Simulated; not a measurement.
Run on Ge (R-3m, 2 atoms in the cell): relaxation of the atoms.

Method: PBE (plane waves, PAW).

The change in words: one atom moved by 0.15 angstrom; relax: default → atoms; relax.f_tol: default → 0.05 eV/Å. Reference geometry:
```yaml
crystal:
  lattice:
    - [0.00000, 2.84314, 2.84314]
    - [2.84314, 0.00000, 2.84314]
    - [2.84314, 2.84314, 0.00000]
  atoms:
    - { symbol: Ge, position: [0.00000, 0.00000, 0.00000] }
    - { symbol: Ge, position: [0.25000, 0.25000, 0.25000] }
```

Reference input (self-consistent single point, DFT, PBE, plane waves, default PAW files): basis.ecutwfc = 420 eV; kpoints.mp_grid.grid = 8 8 8; hamiltonian.xc = pbe; hamiltonian.pseudopotentials = {kind: paw} (the program's default PAW files); scf.occupations.method = fermi_dirac; scf.occupations.width = 0.01 eV. This run's input differs from it in these lines:

```diff
@@ -7,3 +7,3 @@
   atoms:
-    - { symbol: Ge, position_ang: [0.000000, 0.000000, 0.000000] }
+    - { symbol: Ge, position_ang: [0.086602, 0.086602, 0.086602] }
     - { symbol: Ge, position_ang: [1.421572, 1.421572, 1.421572] }
@@ -22,2 +22,4 @@
     width: 0.01
+relax:
+  f_tol: 0.05
 output:
```

Log, with long lists cut:

```
   [... SCF lines of the steps left out ...]
relax step   1: F+E_penalty+E_count = -8589.80006067 eV  Δ(F+E_penalty+E_count) = +0.000e0 eV  max|allowed force component| = 1.173e0 eV/Å  Δτ_max = 0.0000 Å  (6 SCF iters, dr2 threshold 6.25e-5 eV, accepted)
relax step   2: F+E_penalty+E_count = -8589.93896123 eV  Δ(F+E_penalty+E_count) = -1.389e-1 eV  max|allowed force component| = 1.793e-1 eV/Å  Δτ_max = 0.0614 Å  (4 SCF iters, dr2 threshold 8.59e-5 eV, accepted)
relax step   3: F+E_penalty+E_count = -8589.94302028 eV  Δ(F+E_penalty+E_count) = -4.059e-3 eV  max|allowed force component| = 6.602e-4 eV/Å  Δτ_max = 0.0135 Å  (4 SCF iters, accepted)
the relaxation is at rest under the 12 symmetry operations that the run kept from its start: a minimum is not shown …
Stability not checked: this state was not tested for a lower state beside it, because too few of the mixer's solves of this state at the end of the SCF gave a …
Free energy (F): -8589.943020 eV
Internal energy: -8589.942946 eV  (E = F + TS)
E sigma→0 (E₀):  -8589.942983 eV
Entropy (-TS):   -0.000075 eV (-0.037 meV/atom)
Fermi energy:    8.387228 eV
--- Forces (eV/Å), atoms counted from 1 ---
  atom   1  Ge    -0.00066016    -0.00066016    -0.00066016
   [... lines left out ...]
--- Relaxed structure (3 steps of the walk, 3 accepted, 0 SCFs on fresh bases) ---
  F+E_penalty+E_count = -8589.94302028 eV   max|allowed force component| = 6.602e-4 eV/Å
  atoms:
    - { symbol: Ge, position: [0.0076224786947376635, 0.0076224786947376635, 0.0076224786947376635] }
    - { symbol: Ge, position: [0.25760739878249267, 0.25760739878249267, 0.25760739878249267] }
```

The run converged. 

Summary of the result:
Free energy E − TS (on the zero of these files): -8589.9430 eV
Fermi level (on the code's own zero): 8.39 eV
Pressure: 2.56 GPa
Largest force (vector length): 0.001 eV/Å
Relaxation steps: 3

The starting cell has typed, rounded lattice constants, without a prior relaxation at this level. Its lattice was rescaled by up to half a per cent. For this run, on top of that: one atom moved by 0.15 angstrom. The relaxation keeps the symmetry of its start, so its end need not be a minimum. The program's pressure includes its estimate of the finite-basis (Pulay) stress.

Keys are those of the program.
